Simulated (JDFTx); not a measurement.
System: ZrAu2(101) (I4/mmm bulk; lattice of mp-1018103, not re-optimised at this level), 1x1 cell of 9 atoms in 9 planes (Au outermost, slab composition Zr3Au6), area 17.00 Å² a face, 8.8 Å between the outermost planes in a cell 24.8 Å high; k mesh 6×6×1, Fermi width 0.01 Ha, no spin polarisation. Whether this polymorph is the ambient one wasn't checked. Neither spin polarisation nor a larger cell was tried.

Profiles through the double layer of this slab, charged, in CANDLE, water, 1 M NaCl; PBE, GBRV ultrasoft potentials, plane waves to 20/100 Ha, a modified build of JDFTx. z is the height above the outermost atoms, φ the plane-averaged electrostatic potential energy of an electron (zero in the bulk liquid), ρ_b the bound charge of solvent and ions, s the cavity shape function (0 in the solid, 1 in the liquid).

```tsv
z (Å)	n (e/Å³)	s	φ (eV)	ρ_b (10⁻³ e/Å³)
0.90	0.1213	0.00	-1.710	-1.11
1.36	0.0314	0.00	-0.747	-4.73
1.81	0.0081	0.04	-0.173	-4.19
2.27	0.0021	0.19	-0.052	-0.35
2.73	0.0006	0.46	-0.034	0.36
3.19	0.0001	0.74	-0.027	0.10
3.65	0.0000	0.94	-0.023	0.02
4.11	0.0000	1.00	-0.020	0.00
4.57	0.0000	1.00	-0.017	-0.01
5.03	0.0000	1.00	-0.015	-0.01
5.49	0.0000	1.00	-0.013	-0.01
5.95	0.0000	1.00	-0.011	-0.01
6.41	0.0000	1.00	-0.009	-0.01
6.87	0.0000	1.00	-0.008	0.00
7.33	0.0000	1.00	-0.007	0.00
7.79	0.0000	1.00	-0.006	0.00
```

Question: Is the electrode positively or negatively charged, and roughly by how much?

Answer: Positively: σ = 7.4 μC/cm² per face. The liquid's bound charge is of the opposite sign overall, and far from the surface φ decays with the screening length (3.0 Å).
